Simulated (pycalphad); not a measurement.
Computed with pycalphad from the COST 507 light-alloy database (1999), at 1 atm. The data set is of 1999 and partly superseded. Diffusion is slow at the low end, where real alloys seldom reach equilibrium.

Molar enthalpy of Mn-87Ti (at.%) in equilibrium (SER reference):

```json
[
 {"T (K)": "2150", "H (kJ/mol)": "77.44", "phases": "LIQUID"},
 {"T (K)": "2070", "H (kJ/mol)": "73.72", "phases": "LIQUID"},
 {"T (K)": "1990", "H (kJ/mol)": "70.00", "phases": "LIQUID"},
 {"T (K)": "1910", "H (kJ/mol)": "66.28", "phases": "LIQUID"},
 {"T (K)": "1830", "H (kJ/mol)": "62.57", "phases": "LIQUID"},
 {"T (K)": "1790", "H (kJ/mol)": "60.74", "phases": "LIQUID"},
 {"T (K)": "1750", "H (kJ/mol)": "56.45", "phases": "LIQUID + BCC_A2"},
 {"T (K)": "1670", "H (kJ/mol)": "47.19", "phases": "BCC_A2 + LIQUID"},
 {"T (K)": "1630", "H (kJ/mol)": "43.59", "phases": "BCC_A2"},
 {"T (K)": "1590", "H (kJ/mol)": "42.19", "phases": "BCC_A2"},
 {"T (K)": "1510", "H (kJ/mol)": "39.45", "phases": "BCC_A2"},
 {"T (K)": "1430", "H (kJ/mol)": "36.77", "phases": "BCC_A2"},
 {"T (K)": "1350", "H (kJ/mol)": "34.16", "phases": "BCC_A2"},
 {"T (K)": "1270", "H (kJ/mol)": "31.61", "phases": "BCC_A2"},
 {"T (K)": "1190", "H (kJ/mol)": "29.11", "phases": "BCC_A2"},
 {"T (K)": "1110", "H (kJ/mol)": "26.64", "phases": "BCC_A2"},
 {"T (K)": "1030", "H (kJ/mol)": "24.22", "phases": "BCC_A2"},
 {"T (K)": "950", "H (kJ/mol)": "21.84", "phases": "BCC_A2"},
 {"T (K)": "870", "H (kJ/mol)": "18.88", "phases": "BCC_A2 + HCP_A3"},
 {"T (K)": "790", "H (kJ/mol)": "12.71", "phases": "HCP_A3 + ALPHA_TIMN"},
 {"T (K)": "710", "H (kJ/mol)": "10.19", "phases": "HCP_A3 + ALPHA_TIMN"},
 {"T (K)": "630", "H (kJ/mol)": "7.74", "phases": "HCP_A3 + ALPHA_TIMN"},
 {"T (K)": "550", "H (kJ/mol)": "5.38", "phases": "HCP_A3 + ALPHA_TIMN"}
]
```

Cooling from 1790 K to 1630 K, across the freezing range, releases 17.1 kJ/mol, or 351 J/g. The slope is 46 J/(mol K) in the liquid and 35 J/(mol K) just below the solidus, where it includes any heat of precipitation. Liquidus 1772 K, solidus 1633 K. Changes were sought between steps of 40 K, so a narrower field can be missed.

Database names, with the compositions (at.%) that they take in these runs: ALPHA_TIMN: Mn 50 Ti 50. BCC_A2 is bcc; HCP_A3 is hcp.
